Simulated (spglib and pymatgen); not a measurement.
## Tl₂SiF₆ in Fm-3m

Space group Fm-3m (No. 225); a = b = c = 8.391 Å, α = β = γ = 90.00°

```csv
atom,site,symmetry,x,y,z
Tl,8c,-43m,0.2500,0.2500,0.2500
Si,4a,m-3m,0.0000,0.0000,0.0000
F,24e,4m.m,0.0000,0.0000,0.2030
```

**Question.** Expand the sites to the full conventional cell.

**Answer.** 36 atoms, in fractional coordinates:

| atom | x | y | z |
|---|---|---|---|
| Tl | 0.2500 | 0.2500 | 0.2500 |
| Tl | 0.2500 | 0.2500 | 0.7500 |
| Tl | 0.2500 | 0.7500 | 0.2500 |
| Tl | 0.2500 | 0.7500 | 0.7500 |
| Tl | 0.7500 | 0.2500 | 0.2500 |
| Tl | 0.7500 | 0.2500 | 0.7500 |
| Tl | 0.7500 | 0.7500 | 0.2500 |
| Tl | 0.7500 | 0.7500 | 0.7500 |
| Si | 0.0000 | 0.0000 | 0.0000 |
| Si | 0.0000 | 0.5000 | 0.5000 |
| Si | 0.5000 | 0.0000 | 0.5000 |
| Si | 0.5000 | 0.5000 | 0.0000 |
| F | 0.0000 | 0.0000 | 0.2030 |
| F | 0.0000 | 0.0000 | 0.7970 |
| F | 0.0000 | 0.2030 | 0.0000 |
| F | 0.0000 | 0.2970 | 0.5000 |
| F | 0.0000 | 0.5000 | 0.2970 |
| F | 0.0000 | 0.5000 | 0.7030 |
| F | 0.0000 | 0.7030 | 0.5000 |
| F | 0.0000 | 0.7970 | 0.0000 |
| F | 0.2030 | 0.0000 | 0.0000 |
| F | 0.2030 | 0.5000 | 0.5000 |
| F | 0.2970 | 0.0000 | 0.5000 |
| F | 0.2970 | 0.5000 | 0.0000 |
| F | 0.5000 | 0.0000 | 0.2970 |
| F | 0.5000 | 0.0000 | 0.7030 |
| F | 0.5000 | 0.2030 | 0.5000 |
| F | 0.5000 | 0.2970 | 0.0000 |
| F | 0.5000 | 0.5000 | 0.2030 |
| F | 0.5000 | 0.5000 | 0.7970 |
| F | 0.5000 | 0.7030 | 0.0000 |
| F | 0.5000 | 0.7970 | 0.5000 |
| F | 0.7030 | 0.0000 | 0.5000 |
| F | 0.7030 | 0.5000 | 0.0000 |
| F | 0.7970 | 0.0000 | 0.0000 |
| F | 0.7970 | 0.5000 | 0.5000 |

Coordinates from mp-5033 of the Materials Project (computed, not measured). By spglib and pymatgen, symprec 0.01 Å.
